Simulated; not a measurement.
# DyAl3: which shell does photoemission see at 21.2 and 150 eV? (LDA)

The valence band of DyAl3 mixes several shells. Work out by hand which one leads the spectrum's area at each photon energy.

Filled states come from the projected DOS of the program (LDA+U, plane waves); cross sections σ and asymmetry parameters β are those of free atoms in a Dirac–Hartree–Slater calculation. A shell's area is states × σ × angular factor, which is 1 + β·P₂(cos θ) for linear light, with θ = 10° from the polarisation and P₂ = 0.955.

**At 21.2 eV** (states counted from 11.2 eV below the zero; other shells add 1.4 to the products' sum of 18.1):

| shell | filled states a cell | cross section (Mb an electron) | β | angular factor | product | share by hand (%) | share in the simulated spectrum (%) |
| --- | --- | --- | --- | --- | --- | --- | --- |
| Dy 5d | 3.47 | 2.41 | 0.62 | 1.60 | 13.3 | 74 | 74 |
| Dy 4f | 9.01 | 0.144 | 1.69 | 2.61 | 3.38 | 19 | 19 |

**At 150 eV** (states counted from 25.1 eV below the zero; other shells add 0.63 to the products' sum of 7.99):

```
shell  filled states a cell  cross section (Mb an electron)     β  angular factor  product  share by hand (%)  share in the simulated spectrum (%)
Dy 5d                  3.48                         0.00326  0.07            1.07   0.0121                  0                                    0
Dy 4f                  9.01                           0.593  0.39            1.38     7.35                 92                                   92
```

Dy 5d leads at 21.2 eV and Dy 4f at 150 eV. Between the two energies σ of Dy 5d changes by a factor 0.0014 and that of Dy 4f by 4.1, so their ratio moves 3055-fold in favour of the second. The simulated spectrum uses the same rule on the energy-resolved DOS, so the two share columns agree within a few points.

Only crystals where the two columns agree within 4 points and the lead is clear are worked in this form. Free-atom cross sections ignore the solid's final states, no escape depth or background enters, and the count of states a shell hangs on the projection.

Measured cost: 13 s on 4 threads of AMD EPYC 9R14 (Zen 4), shared host (SCF, states at listed k-points, bands and DOS, LDA+U, spin-polarised, DyAl3, 4 atoms, k-mesh 8×8×8, cutoff 420 eV, dense mesh 12×12×12).

[Logs are printed without paths, hosts, clocks, repeated set-up lines and the standing remarks that a program may print on its own settings, such as how far it seeks lower states.]
